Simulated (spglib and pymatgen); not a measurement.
Space group R-3, hexagonal axes (No. 148); a = b = 9.1206 Å, c = 11.2995 Å, α = β = 90.00°, γ = 120.00°

| atom | site | symmetry | x | y | z |
|---|---|---|---|---|---|
| Ho | 3a | -3. | 0.0000 | 0.0000 | 0.0000 |
| Mo | 18f | 1 | 0.0181 | 0.1760 | 0.4020 |
| S | 18f | 1 | 0.3809 | 0.0028 | 0.2510 |
| S | 6c | 3. | 0.0000 | 0.0000 | 0.2377 |

Q: List the strongest reflections for Cu Kα radiation (λ = 1.54184 Å).

A: Simulated powder pattern, Cu Kα, λ = 1.54184 Å (kinematic, ideal powder, no thermal factors, no anomalous dispersion; the 30 strongest lines at most, above 1 %, up to 2θ = 90°):

| 2θ (°) | d (Å) | I/Imax (%) | hkl |
|---|---|---|---|
| 13.68 | 6.474 | 82 | (1 0 -1 1) |
| 19.32 | 4.595 | 85 | (0 1 -1 2) |
| 19.47 | 4.560 | 73 | (1 1 -2 0) |
| 23.62 | 3.767 | 29 | (0003) |
| 23.87 | 3.728 | 37 | (0 2 -2 1) |
| 30.79 | 2.904 | 27 | (1 1 -2 3)+(2 -1 -1 3) |
| 30.98 | 2.886 | 88 | (3 -1 -2 1)+(2 1 -3 1) |
| 33.96 | 2.640 | 71 | (3 -2 -1 2)+(1 2 -3 2) |
| 34.05 | 2.633 | 11 | (3 0 -3 0) |
| 39.21 | 2.298 | 16 | (0 2 -2 4) |
| 41.56 | 2.173 | 66 | (0 1 -1 5) |
| 42.01 | 2.151 | 100 | (4 -3 -1 1)+(1 3 -4 1) |
| 44.14 | 2.052 | 74 | (2 1 -3 4)+(3 -1 -2 4) |
| 44.35 | 2.043 | 42 | (3 1 -4 2)+(4 -1 -3 2) |
| 46.56 | 1.951 | 100 | (4 -2 -2 3)+(2 2 -4 3) |
| 48.33 | 1.883 | 14 | (0006) |
| 51.05 | 1.789 | 23 | (5 -2 -3 1)+(3 2 -5 1) |
| 52.89 | 1.731 | 17 | (1 3 -4 4)+(4 -3 -1 4) |
| 53.07 | 1.726 | 20 | (5 -3 -2 2)+(2 3 -5 2) |
| 53.14 | 1.724 | 16 | (1 4 -5 0)+(4 1 -5 0) |
| 58.93 | 1.567 | 12 | (5 -4 -1 3)+(5 -1 -4 3) |
| 60.72 | 1.525 | 35 | (3 2 -5 4)+(5 -2 -3 4) |
| 64.14 | 1.452 | 25 | (4 -2 -2 6)+(2 2 -4 6) |
| 71.69 | 1.316 | 24 | (6 0 -6 0) |
| 72.77 | 1.300 | 12 | (4 -3 -1 7)+(1 3 -4 7) |
| 73.08 | 1.295 | 10 | (5 0 -5 5) |
| 74.29 | 1.277 | 11 | (3 -2 -1 8)+(1 2 -3 8) |
| 75.11 | 1.265 | 12 | (2 5 -7 0)+(5 2 -7 0) |
| 79.83 | 1.202 | 21 | (1 5 -6 5)+(6 -5 -1 5) |
| 89.01 | 1.100 | 17 | (2 2 -4 9)+(4 -2 -2 9) |

Coordinates from mp-36662 of the Materials Project (computed, not measured). Analysis: spglib and pymatgen, 0.01 Å.
